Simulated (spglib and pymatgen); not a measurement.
```cif
data_Cs8F24Mn4
_chemical_formula_sum 'Cs8 Mn4 F24'
_space_group_name_H-M_alt 'Fm-3m'
_space_group_IT_number 225
_space_group_name_Hall '-F 4 2 3'
_cell_length_a 8.90830
_cell_length_b 8.90830
_cell_length_c 8.90830
_cell_angle_alpha 90.000
_cell_angle_beta 90.000
_cell_angle_gamma 90.000
loop_
_atom_site_label
_atom_site_type_symbol
_atom_site_symmetry_multiplicity
_atom_site_Wyckoff_symbol
_atom_site_fract_x
_atom_site_fract_y
_atom_site_fract_z
_atom_site_occupancy
Cs1 Cs 8 c 0.25000 0.25000 0.25000 1
Mn1 Mn 4 a 0.00000 0.00000 0.00000 1
F1 F 24 e 0.00000 0.00000 0.20405 1
```

Problem. With the formal charges Cs +1, Mn +4, F -1, give the electrostatic site potentials and the Ewald energy per formula unit.

Solution. Ewald energy -126.93 eV per Cs2MnF6 (-12247 kJ/mol). Potentials: Cs (8c) -8.53 V, Mn (4a) -38.54 V, F (24e) 13.77 V (zero of potential: the cell average). This is the point-charge term alone, without repulsion, polarisation or covalency.

Coordinates from mp-557912 of the Materials Project (computed, not measured). Analysis: spglib and pymatgen, 0.01 Å.
